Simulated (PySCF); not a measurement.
Job for PySCF: R-B3LYP/3-21G on C4H8 (SMILES C=CCC), a point of a torsion scan.

```python
from pyscf import gto, scf, dft, mp
from pyscf.data.elements import chemcore

mol = gto.M(
    atom='''
    C     1.86461979    1.09755525   -0.52986782
    C     0.72130817    0.43994018   -0.48400006
    C    -0.11031295    0.26877953    0.75202437
    C    -1.55821536   -0.08440209    0.43076594
    H     2.26649559    1.59649268    0.33731540
    H     2.44388337    1.17572625   -1.43402942
    H     0.34606929   -0.05538376   -1.37015896
    H     0.32460206   -0.53635013    1.35433169
    H    -0.06919929    1.17918864    1.35404383
    H    -2.13359941   -0.20813274    1.34551862
    H    -1.60811818   -1.01312957   -0.13382778
    H    -2.02039538    0.70313074   -0.16093571
    ''',
    basis='3-21g',
    charge=0, spin=0, verbose=3, max_memory=1800)
mf = dft.RKS(mol, xc='b3lyp')
mf.conv_tol = 1e-8
mf.max_cycle = 100
mf.kernel()
if not mf.converged:
    mf = mf.newton().run(mf.mo_coeff, mf.mo_occ)
```

The log:

```
converged SCF energy = -156.36495791171
```

Self-consistency was reached.

Cost: very roughly 2.6 core-seconds.
